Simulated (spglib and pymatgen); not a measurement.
Space group Pma2 (No. 28); a = 9.2386 Å, b = 4.5705 Å, c = 9.2392 Å, α = 90.00°, β = 90.00°, γ = 90.00°

| atom | site | symmetry | x | y | z |
|---|---|---|---|---|---|
| La | 2c | m.. | 0.2500 | 0.0249 | 0.2739 |
| La | 2b | ..2 | 0.5000 | 0.5000 | 0.7268 |
| Te | 2a | ..2 | 0.0000 | 0.0000 | 0.9985 |
| Te | 2c | m.. | 0.2500 | 0.5607 | 0.0002 |
| Te | 2c | m.. | 0.2500 | 0.0050 | 0.6332 |
| Te | 2b | ..2 | 0.5000 | 0.5000 | 0.3669 |

Q: List the spots of the zero-order Laue zone for the beam along [011].

A: one of each Friedel pair, out to 0.73 1/Å (kinematic intensities, thin crystal, no double diffraction; above 0.5 % of the strongest):

```tsv
hkl	g (1/Å)	d (Å)	I (%)
0 1 -1	0.244	4.097	4.9
1 1 -1	0.267	3.745	1.0
1 -1 1	0.267	3.745	1.0
2 1 -1	0.326	3.065	51
2 -1 1	0.326	3.065	51
3 1 -1	0.406	2.462	0.6
3 -1 1	0.406	2.462	0.6
400	0.433	2.310	100
0 2 -2	0.488	2.048	0.7
4 1 -1	0.497	2.012	1.0
4 -1 1	0.497	2.012	1.0
2 2 -2	0.534	1.872	3.3
2 -2 2	0.534	1.872	3.3
6 1 -1	0.694	1.441	13
6 -1 1	0.694	1.441	13
0 3 -3	0.732	1.366	8.7
```

Coordinates from mp-1205384 of the Materials Project (computed, not measured). Analysis: spglib and pymatgen, 0.01 Å.
